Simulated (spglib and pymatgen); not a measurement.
Space group R3c, hexagonal axes (No. 161); a = b = 5.9671 Å, c = 15.1208 Å, α = β = 90.00°, γ = 120.00°

```
atom  site  symmetry       x       y       z
----  ----  --------  ------  ------  ------
Tm      6a        3.  0.0000  0.0000  0.2220
Bi      6a        3.  0.0000  0.0000  0.0079
O      18b         1  0.2989  0.0410  0.1162
```

**Question.** List all atoms of the conventional cell.

**Answer.** 30 atoms, in fractional coordinates:

| atom | x | y | z |
|---|---|---|---|
| Tm | 0.0000 | 0.0000 | 0.2220 |
| Tm | 0.0000 | 0.0000 | 0.7220 |
| Tm | 0.3333 | 0.6667 | 0.3887 |
| Tm | 0.3333 | 0.6667 | 0.8887 |
| Tm | 0.6667 | 0.3333 | 0.0553 |
| Tm | 0.6667 | 0.3333 | 0.5553 |
| Bi | 0.0000 | 0.0000 | 0.0079 |
| Bi | 0.0000 | 0.0000 | 0.5079 |
| Bi | 0.3333 | 0.6667 | 0.1746 |
| Bi | 0.3333 | 0.6667 | 0.6746 |
| Bi | 0.6667 | 0.3333 | 0.3412 |
| Bi | 0.6667 | 0.3333 | 0.8412 |
| O | 0.0754 | 0.3678 | 0.7829 |
| O | 0.0754 | 0.7077 | 0.2829 |
| O | 0.2923 | 0.3678 | 0.2829 |
| O | 0.2923 | 0.9246 | 0.7829 |
| O | 0.2989 | 0.0410 | 0.1162 |
| O | 0.2989 | 0.2579 | 0.6162 |
| O | 0.4088 | 0.0344 | 0.4495 |
| O | 0.4088 | 0.3743 | 0.9495 |
| O | 0.6257 | 0.0344 | 0.9495 |
| O | 0.6257 | 0.5912 | 0.4495 |
| O | 0.6322 | 0.7077 | 0.7829 |
| O | 0.6322 | 0.9246 | 0.2829 |
| O | 0.7421 | 0.0410 | 0.6162 |
| O | 0.7421 | 0.7011 | 0.1162 |
| O | 0.9590 | 0.2579 | 0.1162 |
| O | 0.9590 | 0.7011 | 0.6162 |
| O | 0.9656 | 0.3743 | 0.4495 |
| O | 0.9656 | 0.5912 | 0.9495 |

Coordinates from mp-754323 of the Materials Project (computed, not measured). By spglib and pymatgen, symprec 0.01 Å.
